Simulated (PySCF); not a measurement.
Gas-phase reaction: WCl₆ + 2 NF₃ ⇌ WF₆ + N₂ + 3 Cl₂

Computed with PySCF and rigid-rotor harmonic-oscillator thermochemistry at 1 bar. † marks an energy on the PBE0/def2-TZVP geometry and frequencies. MP2 freezes the core. All species are closed-shell singlets. B3LYP is the form with VWN-RPA correlation. W: scalar-relativistic def2 core potential, no spin-orbit coupling. MP2 isn't extrapolated to the basis-set limit.

r2SCAN/def2-TZVP† gives ΔH°(298 K) = -869 kJ.

### Question
What do M06-2X/def2-TZVP†, MP2/def2-SVP†, B3LYP/def2-TZVP† give?

### Answer
M06-2X/def2-TZVP†: -977 kJ; MP2/def2-SVP†: -945 kJ; B3LYP/def2-TZVP†: -984 kJ. For scale, ΔH°(298 K) is -869 kJ at this level, -964 kJ at ωB97M-V/def2-TZVP†, and runs from -1173 to -733 kJ over the 17 levels computed.
